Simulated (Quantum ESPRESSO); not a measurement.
**Magnetic state of GdSiRu from several starts**

A self-consistent run ends on one state, which hangs on the start. Several orders of GdSiRu are started in Quantum ESPRESSO and their energies compared.

Program: Quantum ESPRESSO 7.5. Level of theory: PBE with U = 6 eV on Gd f (atomic projectors); plane waves with SSSP 1.3 efficiency PBE potentials, no spin-orbit coupling. Results are calculated unless marked as measured.

Most raw output is cut from this account.

## (1) Starting point

It takes space group P4/nmm (No. 129, tetragonal). Conventional cell: a = 4.173 Å, b = 4.173 Å, c = 6.586 Å, α = 90.00°, β = 90.00°, γ = 90.00°. Nearest to Gd lie 4 Ru at 2.97 Å and 6 Si at 3.10 to 3.32 Å. Nearest to Si lie 4 Ru at 2.38 Å and 6 Gd at 3.10 to 3.32 Å. Nearest to Ru lie 4 Si at 2.38 Å and 4 Ru at 2.95 Å and 4 Gd at 2.97 Å. Farther neighbours are not listed.

The cell comes from the Crystallography Open Database.

## (2) Start 1: ferro ++

The signs are those of the starting moments on the seeded atoms, the atoms that are given a moment.

pw.in reads:

```
&CONTROL
  calculation = 'scf'
  prefix = 'pwscf'
  outdir = './tmp'
  pseudo_dir = './pseudo'
  disk_io = 'nowf'
/
&SYSTEM
  ibrav = 0
  celldm(1) = 8
  nat = 6
  ntyp = 3
  ecutwfc = 60
  ecutrho = 400
  nbnd = 56
  occupations = 'smearing'
  smearing = 'fd'
  degauss = 0.00367493
  nspin = 2
  starting_magnetization(1) = 0.3889
  starting_magnetization(2) = 0
  starting_magnetization(3) = 0
/
&ELECTRONS
  conv_thr = 1.2d-08
  electron_maxstep = 150
  mixing_beta = 0.3
/
ATOMIC_SPECIES
Gd    157.2500 Gd.paw.z_18.atompaw.wentzcovitch.v1.2.upf
Si     28.0850 Si.pbe-n-rrkjus_psl.1.0.0.UPF
Ru    101.0700 Ru_ONCV_PBE-1.0.oncvpsp.upf
CELL_PARAMETERS alat
   0.9857283897579    0.0000000000000    0.0000000000000
   0.0000000000000    0.9857283897579    0.0000000000000
   0.0000000000000    0.0000000000000    1.5557170320982
ATOMIC_POSITIONS crystal
Gd      0.5000000000    0.0000000000    0.6790000000
Gd      0.0000000000    0.5000000000    0.3210000000
Si      0.5000000000    0.0000000000    0.1750000000
Si      0.0000000000    0.5000000000    0.8250000000
Ru      0.0000000000    0.0000000000    0.0000000000
Ru      0.5000000000    0.5000000000    0.0000000000
K_POINTS automatic
8 8 8 0 0 0
HUBBARD {atomic}
U Gd-4f 6.0000
```

The run is started by

```
> OMP_NUM_THREADS=1 mpirun -n 8 pw.x -nk 8 -in pw.in > pw.out
```

It took 6.3 min on 8 MPI ranks of AMD EPYC (Zen 3), shared host; peak memory 3 GiB; 49 min of CPU time.

Spin moment in the atom's sphere by atom:

```
atom  spin moment in the atom's sphere (μB)
 Gd1                                   7.18
 Gd2                                   7.18
 Si3                                  -0.02
 Si4                                  -0.02
 Ru5                                  -0.01
 Ru6                                  -0.01
```

This step gave:

- smearing term TS: 0.02935 eV
- magnetization: 15.13 μB
- absolute magnetization: 15.33 μB
- final state: ferromagnetic

Spin density in the ac plane at fractional y = 0.000, with atoms of Gd and Si and Ru within 0.2 Å of it.

Ten even steps from '_' (-0.02 × 1e0 e/Å³) to '@' (9.87 × 1e0 e/Å³), each cell a mean:
```
____________________________
____________________________
____________________________
____________________________
____________....____________
__________::++**--..________
__________--%%@@**..________
__________--##%%++..________
__________..----::__________
____________________________
____________________________
____________________________
____________________________
____________________________
____________________________
____________________________
____________________________
____________________________
____________________________
____________________________
____________________________
____________________________
```
Columns run along a (4.2 Å), rows up along c (6.6 Å). Atoms in or near the plane, at fractional coordinates: Gd at (0.50, 0.68), Si at (0.50, 0.18), Ru at (0.00, 0.00).

Valence density in the ac plane at fractional y = 0.000, with atoms of Gd and Si and Ru within 0.2 Å of it. It is the smooth field of the valence electrons, not physical close to the nuclei.

Ten even steps from '_' (0 e/Å³) to '@' (13 e/Å³), each cell a mean:
```
++++::________________..==++
==--..__________________::==
..________________________..
____________________________
__________..::::..__________
__________--****==..________
________..==%%@@##::________
________..==##%%**::________
__________::==++--..________
____________......__________
____________________________
____________________________
____________________________
____________________________
____________________________
____________________________
____________________________
____________________________
____________________________
::::____________________..::
++==::________________..--++
==++--________________..==++
```
Columns run along a (4.2 Å), rows up along c (6.6 Å). Atoms in or near the plane, at fractional coordinates: Gd at (0.50, 0.68), Si at (0.50, 0.18), Ru at (0.00, 0.00).

## (3) Run 2, typed as antiferro +−

Changes to pw.in since step 2:

```diff
@@ -11,6 +11,6 @@
   nat = 6
-  ntyp = 3
+  ntyp = 4
   ecutwfc = 60
   ecutrho = 400
-  nbnd = 56
+  nbnd = 49
   occupations = 'smearing'
@@ -20,4 +20,5 @@
   starting_magnetization(1) = 0.3889
-  starting_magnetization(2) = 0
+  starting_magnetization(2) = -0.3889
   starting_magnetization(3) = 0
+  starting_magnetization(4) = 0
 /
@@ -29,3 +30,4 @@
 ATOMIC_SPECIES
-Gd    157.2500 Gd.paw.z_18.atompaw.wentzcovitch.v1.2.upf
+Gd1   157.2500 Gd.paw.z_18.atompaw.wentzcovitch.v1.2.upf
+Gd2   157.2500 Gd.paw.z_18.atompaw.wentzcovitch.v1.2.upf
 Si     28.0850 Si.pbe-n-rrkjus_psl.1.0.0.UPF
@@ -37,4 +39,4 @@
 ATOMIC_POSITIONS crystal
-Gd      0.5000000000    0.0000000000    0.6790000000
-Gd      0.0000000000    0.5000000000    0.3210000000
+Gd1     0.5000000000    0.0000000000    0.6790000000
+Gd2     0.0000000000    0.5000000000    0.3210000000
 Si      0.5000000000    0.0000000000    0.1750000000
@@ -46,2 +48,3 @@
 HUBBARD {atomic}
-U Gd-4f 6.0000
+U Gd1-4f 6.0000
+U Gd2-4f 6.0000
```

It took 7.6 min on 8 MPI ranks; peak memory 2.9 GiB; 60 min of CPU time.

Spin moment in the atom's sphere by atom:

```
atom  spin moment in the atom's sphere (μB)
 Gd1                                   7.07
 Gd2                                  -7.07
 Si3                                   0.01
 Si4                                  -0.01
 Ru5                                   0.00
 Ru6                                   0.00
```

This step gave:

* smearing term TS: 0.03728 eV
* magnetization: 0 μB
* absolute magnetization: 14.48 μB
* final state: antiferromagnetic

Spin density in the ac plane at fractional y = 0.000, with atoms of Gd and Si and Ru within 0.2 Å of it.

Ten even steps from '_' (-0.03 × 1e0 e/Å³) to '@' (9.86 × 1e0 e/Å³), each cell a mean:
```
____________________________
____________________________
____________________________
____________________________
____________....____________
__________::++**--__________
__________--%%@@**..________
__________--##%%++..________
__________..----::__________
____________________________
____________________________
____________________________
____________________________
____________________________
____________________________
____________________________
____________________________
____________________________
____________________________
____________________________
____________________________
____________________________
```
Columns run along a (4.2 Å), rows up along c (6.6 Å). Atoms in or near the plane, at fractional coordinates: Gd at (0.50, 0.68), Si at (0.50, 0.18), Ru at (0.00, 0.00).

Valence density in the ac plane at fractional y = 0.000, with atoms of Gd and Si and Ru within 0.2 Å of it. It is the smooth field of the valence electrons, not physical close to the nuclei.

Ten even steps from '0' (0 e/Å³) to '9' (13 e/Å³), each cell a mean:
```
55200000000145
43100000000024
10000000000001
00000000000000
00000122100000
00000366410000
00001489720000
00001478620000
00000245310000
00000011100000
00000000000000
00000000000000
00000000000000
00000000000000
00000000000000
00000000000000
00000000000000
00000000000000
00000000000000
22000000000012
54200000000135
45300000000145
```
Columns run along a (4.2 Å), rows up along c (6.6 Å). Atoms in or near the plane, at fractional coordinates: Gd at (0.50, 0.68), Si at (0.50, 0.18), Ru at (0.00, 0.00).

## (4) Start 3: no spin polarisation

pw.in reads:

```
&CONTROL
  calculation = 'scf'
  prefix = 'pwscf'
  outdir = './tmp'
  pseudo_dir = './pseudo'
  disk_io = 'nowf'
/
&SYSTEM
  ibrav = 0
  celldm(1) = 8
  nat = 6
  ntyp = 3
  ecutwfc = 60
  ecutrho = 400
  nbnd = 49
  occupations = 'smearing'
  smearing = 'fd'
  degauss = 0.00367493
/
&ELECTRONS
  conv_thr = 1.2d-08
  electron_maxstep = 150
  mixing_beta = 0.3
/
ATOMIC_SPECIES
Gd    157.2500 Gd.paw.z_18.atompaw.wentzcovitch.v1.2.upf
Si     28.0850 Si.pbe-n-rrkjus_psl.1.0.0.UPF
Ru    101.0700 Ru_ONCV_PBE-1.0.oncvpsp.upf
CELL_PARAMETERS alat
   0.9857283897579    0.0000000000000    0.0000000000000
   0.0000000000000    0.9857283897579    0.0000000000000
   0.0000000000000    0.0000000000000    1.5557170320982
ATOMIC_POSITIONS crystal
Gd      0.5000000000    0.0000000000    0.6790000000
Gd      0.0000000000    0.5000000000    0.3210000000
Si      0.5000000000    0.0000000000    0.1750000000
Si      0.0000000000    0.5000000000    0.8250000000
Ru      0.0000000000    0.0000000000    0.0000000000
Ru      0.5000000000    0.5000000000    0.0000000000
K_POINTS automatic
8 8 8 0 0 0
HUBBARD {atomic}
U Gd-4f 6.0000
```

Run time: 5.2 min. Hardware: 8 MPI ranks; peak memory 2.3 GiB; 41 min of CPU time.

This step gave:

```yaml
smearing_term_ts: 0.3094 eV
final_state: non-magnetic (no spin polarisation)
```

## (5) Energies of the orders

An order is kept where moments of 0.15 μB or more survive with the typed signs; meshes match where a doubled cell samples the same k points as the first cell.

Orders:

```
               start        final state  typed order kept  energy over the lowest (meV a seeded atom)  largest site moment (μB)  net moment (μB a cell of the first run)  mesh matched  CPU time (s)
            ferro ++      ferromagnetic               yes                                           0                     7.181                                    15.13           yes          2916
        antiferro +-  antiferromagnetic               yes                                        41.1                     7.066                                        0           yes          3590
no spin polarisation       non-magnetic                 -                                       12913                         0                                        0           yes          2469
```

## (6) Occupations of the corrected shells in the lowest state

Occupations of the Hubbard shells:

```
block  type  shell  spin  electrons                         occupation numbers
    1    Gd     4f    up      7.001  1.000 1.000 1.000 1.000 1.000 1.000 1.000
    1    Gd     4f  down     0.0287  0.003 0.003 0.004 0.004 0.005 0.005 0.005
    2    Gd     4f    up      7.001  1.000 1.000 1.000 1.000 1.000 1.000 1.000
    2    Gd     4f  down     0.0287  0.003 0.003 0.004 0.004 0.005 0.005 0.005
```

## (7) Summary of results

| Quantity | Value |
| --- | --- |
| lowest state found | ferromagnetic (from ferro ++) |
| largest site moment | 7.18 μB |
| next state with moments | antiferromagnetic, 41.1 meV a seeded atom higher |
| state without moments (under the same U) | 12913 meV a seeded atom higher |

Under a U the spinless run pays the Hubbard penalty of a partly filled shell, so its energy overstates what forming the moments gains. This is the lowest of 3 collinear or spinless starts, no proof of the ground state. The 4f shell is half filled, so the spin-only picture is fair. In another run degenerate orbitals of a corrected shell are partly filled, so under the U its energy may be too high.

[Logs and program files are shortened in this print: banners, set-up blocks, solver, clock and traceback lines can be left out without a mark of their own.]

[Logs are printed without paths, hosts, clocks, repeated set-up lines and the standing remarks that a program may print on its own settings, such as how far it seeks lower states.]

[Hosts, paths, dates, database ids (printed as entryN), source tags and the programs' standing remarks are cut or masked in the printed files.]

[Where a cell is said to come from a database of computed structures, the database is the Materials Project.]
